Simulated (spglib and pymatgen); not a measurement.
```cif
data_Rh12Si8Y4
_chemical_formula_sum 'Y4 Si8 Rh12'
_space_group_name_H-M_alt 'Imma'
_space_group_IT_number 74
_space_group_name_Hall '-I 2b 2'
_cell_length_a 7.13614
_cell_length_b 9.57420
_cell_length_c 5.52597
_cell_angle_alpha 90.000
_cell_angle_beta 90.000
_cell_angle_gamma 90.000
loop_
_space_group_symop_operation_xyz
  'x, y, z'
  '-x, -y, -z'
  '-x, -y+1/2, z'
  'x, y+1/2, -z'
  'x, -y, -z'
  '-x, y, z'
  '-x, y+1/2, -z'
  'x, -y+1/2, z'
  'x+1/2, y+1/2, z+1/2'
  '-x+1/2, -y+1/2, -z+1/2'
  '-x+1/2, -y, z+1/2'
  'x+1/2, y, -z+1/2'
  'x+1/2, -y+1/2, -z+1/2'
  '-x+1/2, y+1/2, z+1/2'
  '-x+1/2, y, -z+1/2'
  'x+1/2, -y, z+1/2'
loop_
_atom_site_label
_atom_site_type_symbol
_atom_site_symmetry_multiplicity
_atom_site_Wyckoff_symbol
_atom_site_fract_x
_atom_site_fract_y
_atom_site_fract_z
_atom_site_occupancy
Y1 Y 4 e 0.00000 0.25000 0.70955 1
Si1 Si 8 h 0.00000 0.07806 0.19585 1
Rh1 Rh 8 f 0.28463 0.00000 0.00000 1
Rh2 Rh 4 c 0.25000 0.25000 0.25000 1
```

Do the factor-group analysis of the Γ-point phonons.

Point group mmm, 12 atoms in the primitive cell, 36 modes. Γ = 4Ag + 3B1g + 4B2g + 4B3g + 3Au + 7B1u + 6B2u + 5B3u. Acoustic: B1u + B2u + B3u. IR active: 6B1u + 5B2u + 4B3u. Raman active: 4Ag + 3B1g + 4B2g + 4B3g. Silent: 3Au. (Labels as in phonopy's character tables, standard setting.)

Structure: Materials Project mp-1102541, relaxed with DFT. (spglib and pymatgen; tolerance 0.01 Å.)
